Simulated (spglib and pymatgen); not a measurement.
Space group I4/mmm (No. 139); a = b = 3.783 Å, c = 14.255 Å, α = β = γ = 90.00°

| atom | site | symmetry | x | y | z |
|---|---|---|---|---|---|
| Cs | 2a | 4/mmm | 0.0000 | 0.0000 | 0.0000 |
| Fe | 4d | -4m2 | 0.0000 | 0.5000 | 0.2500 |
| P | 4e | 4mm | 0.0000 | 0.0000 | 0.3252 |

Problem. How many optical modes are there at Γ, of which symmetry, and which show in IR and Raman spectra?

Solution. Point group 4/mmm, 5 atoms in the primitive cell, 15 modes. Γ = A1g + B1g + 2Eg + 3A2u + 3Eu. Acoustic: A2u + Eu. IR active: 2A2u + 2Eu. Raman active: A1g + B1g + 2Eg. Silent: none. (Labels as in phonopy's character tables, standard setting.)

Structure: Materials Project mp-1207125, relaxed with DFT. Worked out with spglib and pymatgen to 0.01 Å.
